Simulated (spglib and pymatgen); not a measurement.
Space group Pm-3m (No. 221); a = b = c = 3.8915 Å, α = β = γ = 90.00°

```tsv
atom	site	symmetry	x	y	z
Nd	1b	m-3m	0.5000	0.5000	0.5000
Mg	1a	m-3m	0.0000	0.0000	0.0000
```

In a 2×2×2 supercell of the conventional cell, repeated periodically, the Mg atom at (0.0000, 0.0000, 0.0000) of the first cell is removed; no atom relaxes.

Task: What space group results, and how do the sites split?

Result: Cubic, point group m-3m (order 48, from 48), Pearson symbol cP15. Sites in one of the equivalent settings:

Space group Pm-3m (No. 221); a = b = c = 7.7829 Å, α = β = γ = 90.00°

| atom | site | symmetry | x | y | z |
|---|---|---|---|---|---|
| Nd | 8g | .3m | 0.2500 | 0.2500 | 0.2500 |
| Mg | 3d | 4/mm.m | 0.0000 | 0.0000 | 0.5000 |
| Mg | 3c | 4/mm.m | 0.0000 | 0.5000 | 0.5000 |
| Mg | 1b | m-3m | 0.5000 | 0.5000 | 0.5000 |

The structure is the DFT-relaxed one (GGA, GGA+U or r2SCAN) of Materials Project entry mp-1327. By spglib and pymatgen, symprec 0.01 Å.
